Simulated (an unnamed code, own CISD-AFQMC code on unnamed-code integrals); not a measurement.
H4Si2, SMILES `[SiH][SiH3]` (lower singlet) (charge 0, multiplicity 1). This singlet lies 0.59 eV below the relaxed triplet at the level composite: frozen-core CCSD(T) with HF/cc-pVQZ and the correlation energy extrapolated as X^-3 from cc-pVTZ and cc-pVQZ, plus CCSDT(Q) minus CCSD(T) in cc-pVDZ // PBE0-D3(BJ)/def2-TZVP (unnamed code).

Cartesian coordinates (Å):
SMILES: [SiH][SiH3]
```xyz
6

Si     1.6692     0.8381     0.2371
Si    -0.5744     0.0952    -0.0508
H      2.1118    -0.6059     0.0116
H     -0.8564    -0.7492     1.1521
H     -1.5947     1.1787    -0.0887
H     -0.7555    -0.7570    -1.2614
```
Charge 0, multiplicity 1.

Frozen-core correlation energies in cc-pVDZ at a geometry from PBE0-D3(BJ)/def2-TZVP, on an HF energy of -580.11518 Ha (<S^2> = 0.00, restricted and unstable towards unrestricted orbitals). Wave-function levels are from the unnamed code, the walk from an own CISD-AFQMC code on the unnamed code integrals (time step 0.005/Ha, trial state from CCSD amplitudes, largest double 0.09).

| level | correlation energy (mHa) |
|---|---|
| MP2 | -187.2 |
| CCSD | -236.0 |
| CCSD(T) | -242.1 |
| CCSDT(Q) | -243.7 |

### Question
What correlation energy does phaseless AFQMC give, and where does it lie among these levels?

### Answer
-243.7 ± 0.2 mHa (one standard error). AFQMC minus each level: MP2 -56.5 mHa, CCSD -7.7 mHa, CCSD(T) -1.6 mHa, CCSDT(Q) -0.0 mHa.
